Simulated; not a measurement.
holmium atom (Ho), quartet (core potentials on Ho); B3LYP/def2-SV(P).

The input:
Input for the program:
```yaml
crystal:
  periodic: [false, false, false]
  atoms:
    - {symbol: Ho, position_ang: [0.00000000, 0.00000000, 0.00000000]}
basis:
  gaussian:
    orbitals: def2-SV_P_.json
    fitting: {mean_field: cc-pVTZ-JKFIT}
hamiltonian:
  xc: b3lyp
magnetization: {spin_polarized: true, initial_magnetization: 3}
```
The basis file holds def2-SV(P) in the JSON format of the Basis Set Exchange.

Question: What does the program print? Leave out banner, timings and long lists.

Answer: 
```
Functional definition: B3LYP
basis functions trapped inside cores are left out: 1
Error: cc-pvtz-jkfit.bse: the basis set cc-pVTZ-JKFIT has no functions for Ho
```

The program refused the input.
